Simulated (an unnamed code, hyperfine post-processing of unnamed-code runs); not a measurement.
# Reading the 7Li spectrum of LiFeP3O9

Calculated values: DFT, PBEsol+U, plane-wave PAW, default files (PAW set soft_2), collinear spin, scalar-relativistic (unnamed code), contact and point-dipole shifts scaled to 330 K with Θ = 0 K (a pure Curie law); spin-only moments, above the ordering temperature.

```xyz
28
Lattice="12.8261 0.0000 0.0000 -1.9645 6.1229 0.0000 -1.8980 -2.6140 5.5764" Properties=species:S:1:pos:R:3 pbc="T T T"
Fe    2.4854    3.4176    5.4647
Fe    8.8985    3.4176    5.4647
P     4.8183    2.8607    0.2932
P    11.2313    2.8607    0.2932
P    -2.3964    4.3076    2.7263
P     4.0166    4.3076    2.7263
P     1.2883   -2.0550    5.0926
P     7.7013   -2.0550    5.0926
O     3.9421    3.1411    1.6239
O    10.3551    3.1411    1.6239
O     2.7820    4.1936    3.5515
O     9.1951    4.1936    3.5515
O    -0.4673    1.9358    0.6614
O     5.9457    1.9358    0.6614
O    -1.1034    3.8060    3.5707
O     5.3096    3.8060    3.5707
O     1.9697    0.5622    0.4018
O     8.3828    0.5622    0.4018
O     0.4537    3.1409    5.3938
O     6.8668    3.1409    5.3938
O     3.2133    1.5245    5.1555
O     9.6264    1.5245    5.1555
O    -0.0745   -0.5117    2.0656
O     6.3386   -0.5117    2.0656
O     1.8350   -0.5341    4.9813
O     8.2481   -0.5341    4.9813
Li    0.8570    1.1801    1.8774
Li    7.2701    1.1801    1.8774
```

7Li MAS at 4.7 T (77.8 MHz), 40 kHz, 330 K; contact and dipolar shift alone, no orbital or quadrupolar part; lines under 1.5 % of the strongest are left out. Lines of the NMR spectrum (strongest = 100):

| position (ppm) | intensity |
| --- | --- |
| -1594.6 | 4.9 |
| -1080.3 | 37 |
| -566.0 | 100 |
| -51.7 | 51 |
| 462.6 | 22 |
| 976.9 | 44 |
| 1491.2 | 16 |
| 2005.5 | 6.4 |

Q: Find the isotropic shifts among the lines and assign them to the Li sites.

Sidebands are spaced by 514 ppm (the spinning rate over the resonance of 77.8 MHz). An isotropic line need not be the tallest: it is the area-weighted centre of its own family of sidebands, and the one that stays put when the rate is changed. Isotropic shifts: -52 ppm for atom 27 and the 1 atom equivalent to it (1 Fe through links of 75° (3)), reduced anisotropy 1933 ppm.

Wall times in the study that this comes from, which may hold more runs than are used here (unnamed code, LiFeP3O9, 28 atoms), all on 4 threads of Intel Xeon 6975P-C (Granite Rapids), shared host:

| run | level | k-mesh | cutoff | runs | wall time |
| --- | --- | --- | --- | --- | --- |
| relaxation of atoms and fields at the nuclei | PBEsol+U, spin-polarised | 2×4×4 | 420 eV | 1 | 6.8 min |
| SCF and fields at the nuclei | PBEsol+U, spin-polarised | 3×5×5 | 420 eV | 3 | 2.5 to 8.1 min each |
| SCF and fields at the nuclei | r2SCAN, spin-polarised | 3×5×5 | 500 eV | 1 | 6.7 min |
| SCF and fields at the nuclei (altered settings) | PBEsol+U, spin-polarised | 3×5×5 | 420 eV | 1 | 7.8 min |

[Logs are printed without paths, hosts, clocks, repeated set-up lines and the standing remarks that a program may print on its own settings, such as how far it seeks lower states.]

[Hosts, paths, dates, database ids (printed as entryN), source tags and the programs' standing remarks are cut or masked in the printed files.]
